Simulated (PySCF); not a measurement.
Computed with PBE-D3(BJ)/def2-TZVP // B3LYP-D3(BJ)/def2-SVP (PySCF). Gas-phase values, no solvent. 

Reference species (SMILES): `[GeH3]` (neutral, multiplicity 2).

```yaml
dipole_moment: 0.06 D
highest_occupied_spin_orbital: -5.25 eV
```

Changed species: `[Br][GeH][Br]` (radical fragment; the reference has radical fragment).

Predict the effect on the dipole moment and highest occupied spin orbital.

the dipole moment rises by 1.37 D, to 1.43 D; the highest occupied spin orbital drops by 0.67 eV, to -5.92 eV.
